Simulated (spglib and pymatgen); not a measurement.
Data:

```
CELL_PARAMETERS angstrom
      0.00000     6.96729     2.78263
      4.79043     0.00000     2.78263
      4.79043     6.96729     0.00000
ATOMIC_POSITIONS crystal
  Zr 0.86533 0.12233 0.74005
  Zr 0.12233 0.86533 0.27229
  Zr 0.97771 0.50995 0.12767
  Zr 0.50995 0.97771 0.38467
  Al 0.13455 0.13455 0.86545
  Al 0.38455 0.38455 0.11545
  Al 0.45486 0.54800 0.31394
  Al 0.54800 0.45486 0.68320
  Al 0.56680 0.93606 0.70200
  Al 0.93606 0.56680 0.79514
```

### Question
Find the space group, the conventional cell and the occupied Wyckoff positions.

### Answer
Orthorhombic, point group mm2, Pearson symbol oF40; the primitive cell holds 10 atoms. Sites, in one of the equivalent choices of origin:

Space group Fdd2 (No. 43); a = 9.581 Å, b = 13.935 Å, c = 5.565 Å, α = 90.00°, β = 90.00°, γ = 90.00°

| atom | site | symmetry | x | y | z |
|---|---|---|---|---|---|
| Zr | 16b | 1 | 0.1812 | 0.0527 | 0.2562 |
| Al | 8a | ..2 | 0.2500 | 0.2500 | 0.1154 |
| Al | 16b | 1 | 0.1810 | 0.1344 | 0.7486 |

Coordinates from mp-1482 of the Materials Project (computed, not measured). By spglib and pymatgen, symprec 0.01 Å.
